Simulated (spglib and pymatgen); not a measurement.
**DyAl: a form to analyse**

```yaml
crystal:
  lattice:
    - [3.58356, 0.00000, 0.00000]
    - [0.00000, 3.58356, 0.00000]
    - [0.00000, 0.00000, 3.58356]
  atoms:
    - { symbol: Dy, position: [0.50000, 0.50000, 0.50000] }
    - { symbol: Al, position: [0.00000, 0.00000, 0.00000] }
```

Compute the reciprocal basis b1, b2, b3 (a_i·b_j = 2π δ_ij).

rows in 1/Å:
```
1.7533  0.0000  0.0000
0.0000  1.7533  0.0000
0.0000  0.0000  1.7533
```

Zone volume 5.390 Å⁻³.

How many irreducible k-points remain of a Γ-centred 9×9×9 mesh, with time reversal?

35 of 729.

Which high-symmetry points and path would a band plot use?

One answer among several that fit: the path of Hinuma et al. (seekpath, lattice type cP2): Γ–X, X–M, M–Γ, Γ–R, R–X, R–M.

| point | k1 | k2 | k3 |
|---|---|---|---|
| Γ | 0.0000 | 0.0000 | 0.0000 |
| X | 0.0000 | 0.5000 | 0.0000 |
| M | 0.5000 | 0.5000 | 0.0000 |
| R | 0.5000 | 0.5000 | 0.5000 |

Structure: Materials Project mp-11843, relaxed with DFT. Analysis: spglib and pymatgen, 0.01 Å.
